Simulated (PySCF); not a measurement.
Gas-phase reaction: 2 Ge(CH3)4 → 2 CH3GeH3 + 3 C2H2 (acetylene) + 6 H

Method: PySCF energies (xtb for GFN2) plus ideal-gas RRHO corrections (1 bar). † marks an energy on the PBE0/def2-TZVP geometry and frequencies; other levels use their own. MP2 and CCSD(T) freeze the core. Open shells (unrestricted): H (multiplicity 2); the rest are closed-shell singlets. GFN2 has no spin-polarisation term. Ge: all electrons, no relativistic terms. MP2 isn't extrapolated to the basis-set limit; its ΔH°(298 K) is 2163.1 kJ in def2-SVP and 2262.0 kJ in def2-TZVPP. CCSD(T) isn't extrapolated to the basis-set limit. The harmonic model lacks anharmonicity and excited electronic states, which grow with temperature; levels with a mode under 35 cm⁻¹ are left out. Internal rotation in Ge(CH3)4, CH3GeH3 is treated as a harmonic vibration of one conformer, which makes the entropy rough.

```json
[
 {"level": "BLYP/def2-TZVP†", "ΔE electronic, kJ": "2343", "ΔH°(298 K), kJ": "2139", "ΔS°(298 K), J/K": "1072", "ΔG°(600 K), kJ": "1486"},
 {"level": "CCSD(T)/def2-SVP†", "ΔE electronic, kJ": "2402", "ΔH°(298 K), kJ": "2198", "ΔS°(298 K), J/K": "1072", "ΔG°(600 K), kJ": "1546"},
 {"level": "GFN2-xTB", "ΔE electronic, kJ": "2548", "ΔH°(298 K), kJ": "2342", "ΔS°(298 K), J/K": "1056", "ΔG°(600 K), kJ": "1698"},
 {"level": "MP2/def2-SVP†", "ΔE electronic, kJ": "2367", "ΔH°(298 K), kJ": "2163", "ΔS°(298 K), J/K": "1072", "ΔG°(600 K), kJ": "1511"},
 {"level": "PBE0/def2-SVP†", "ΔE electronic, kJ": "2545", "ΔH°(298 K), kJ": "2341", "ΔS°(298 K), J/K": "1072", "ΔG°(600 K), kJ": "1689"},
 {"level": "PBE0/def2-TZVP", "ΔE electronic, kJ": "2522", "ΔH°(298 K), kJ": "2318", "ΔS°(298 K), J/K": "1072", "ΔG°(600 K), kJ": "1665"},
 {"level": "r2SCAN/def2-TZVP†", "ΔE electronic, kJ": "2529", "ΔH°(298 K), kJ": "2324", "ΔS°(298 K), J/K": "1072", "ΔG°(600 K), kJ": "1672"},
 {"level": "LDA/def2-TZVP†", "ΔE electronic, kJ": "2761", "ΔH°(298 K), kJ": "2556", "ΔS°(298 K), J/K": "1072", "ΔG°(600 K), kJ": "1904"},
 {"level": "ωB97M-V/def2-TZVP†", "ΔE electronic, kJ": "2512", "ΔH°(298 K), kJ": "2308", "ΔS°(298 K), J/K": "1072", "ΔG°(600 K), kJ": "1656"}
]
```
ΔH° is lowest at BLYP/def2-TZVP† and highest at LDA/def2-TZVP†. No reference value is set beside these.
